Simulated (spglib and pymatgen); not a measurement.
# Ca5Pt3: a form to analyse

Ca₅Pt₃: tetragonal, a = 11.4328 Å, b = 11.4328 Å, c = 5.9570 Å, α = 90.00°, β = 90.00°, γ = 90.00°.

Give the spacings of the planes (113) and (110) and the angle between them.

d(113) = 1.928 Å, d(110) = 8.084 Å, angle between normals 76.2°; both lie in the zone [-1 1 0].

Give the spacings of the planes (1 1 -1) and (-2 1 3) and the angle between them.

d(1 1 -1) = 4.796 Å, d(-2 1 3) = 1.851 Å, angle between normals 144.9°; both lie in the zone [4 -1 3].

Give the spacings of the planes (112) and (1 -1 0) and the angle between them.

d(112) = 2.795 Å, d(1 -1 0) = 8.084 Å, angle between normals 90.0°; both lie in the zone [1 1 -1].

The structure is the DFT-relaxed one (GGA, GGA+U or r2SCAN) of Materials Project entry mp-1105651. Analysis: spglib and pymatgen, 0.01 Å.
